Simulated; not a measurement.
DFT, PBE, plane waves, the program's default PAW files: diamond-structure Si, atoms displaced (Si64), 64 atoms. Basis and mesh were picked for this test and aren't claimed converged.

```json
{
  "cell": "10.86, 10.86, 10.86 Å; 90, 90, 90°",
  "distance_to_the_nearest_atom": "2.25 to 2.37 Å",
  "task": "single point",
  "k mesh": "1×1×1",
  "hamiltonian.xc": "pbe",
  "kind_of_files": "paw",
  "scf.occupations.method": "fixed",
  "output.forces": "true",
  "accuracy": "medium (default)",
  "basis.precision": "auto (default)",
  "basis.xc_grid": "2 (default)",
  "scf.eigensolver.kind": "auto (default)",
  "scf.mixing.algorithm": "auto (default)",
  "scf.mixing.preconditioner": "auto (default)",
  "scf.convergence.dr2_threshold": "1e-06 (default)",
  "scf.lower_state_search": "light (default)",
  "k-points after symmetry": "1",
  "bands_at_the_start": "192",
  "electrons": "256",
  "plane waves at Γ": "25173",
  "cutoff (eV)": "420",
  "FFT grid": "75×75×75",
  "symmetry_operations": "1"
}
```

Machine: one whole node, Arm Neoverse V2, 96 cores on 1 socket, no SMT, 1 L3 cache group; 94 cores' worth of CPU time may be used.

Times are wall-clock medians of two to five repeats, from the common launch until the last copy ends, with nothing else on the machine. Unless noted, each process is bound to its own block of adjacent cores. Build: release build for Arm (Neoverse V2), one process with threads. Other compilers and libraries give other times. Scratch files lie in a memory file system.

Ways to fill 88 cores (the node offers 329 GiB):
- 4 copies of 22 threads, --max-ram 61440MiB
- 22 copies of 4 threads, --max-ram 10240MiB
- 11 copies of 8 threads, --max-ram 21504MiB
- 88 threads, --max-ram 200GiB
- 88 copies of 1 thread, --max-ram 2560MiB
- 2 copies of 44 threads, --max-ram 122880MiB
- 8 copies of 11 threads, --max-ram 30720MiB
- 44 copies of 2 threads, --max-ram 5120MiB

Problem. Many such jobs are to be run on this machine. Which way of sharing its cores gives the most finished jobs an hour?

Solution. 88 copies of 1 thread, --max-ram 2560MiB: 18000 jobs an hour; within 8 % of it: 44 copies of 2 threads, --max-ram 5120MiB; 22 copies of 4 threads, --max-ram 10240MiB. At the low end 88 threads, --max-ram 200GiB gives 4500. One job is done soonest with 88 threads, --max-ram 200GiB (0.80 s against 18 s).

```csv
way,time till all copies end,jobs an hour,"memory in all, scratch files included"
"88 copies of 1 thread, --max-ram 2560MiB",18 s,18000,65 GiB
"44 copies of 2 threads, --max-ram 5120MiB",9.1 s,17000,34 GiB
"22 copies of 4 threads, --max-ram 10240MiB",4.7 s,17000,17 GiB
"11 copies of 8 threads, --max-ram 21504MiB",2.6 s,15000,9.2 GiB
"8 copies of 11 threads, --max-ram 30720MiB",2.1 s,14000,6.8 GiB
"4 copies of 22 threads, --max-ram 61440MiB",1.3 s,11000,3.9 GiB
"2 copies of 44 threads, --max-ram 122880MiB",0.95 s,7600,2.4 GiB
"88 threads, --max-ram 200GiB",0.80 s,4500,1.7 GiB
```

Keys are those of the program.
